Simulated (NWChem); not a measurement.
|  | SMILES | formula | geometry optimised at |
|---|---|---|---|
| A | C[SiH2]OC=O | C2H6O2Si | B3LYP/6-31G* (spherical d) |
| B | [CH3][GeH] | CH4Ge, singlet | PBE-D3(BJ)/def2-SVP |
| C | B(F)(C#C)F | C2HBF2 | PBE0/def2-SVP |
| D | FC[SiH2][SiH3] | CH7FSi2 | B3LYP/6-31G* (spherical d) |

Q: Rank by vertical ionisation energy (ΔSCF), lowest first, as NWChem gives it at B3LYP/def2-SVP. Flexible species stand in one conformer each, which need not be the lowest.

A: B (8.81 eV), D (10.27 eV), A (10.73 eV), C (11.50 eV)
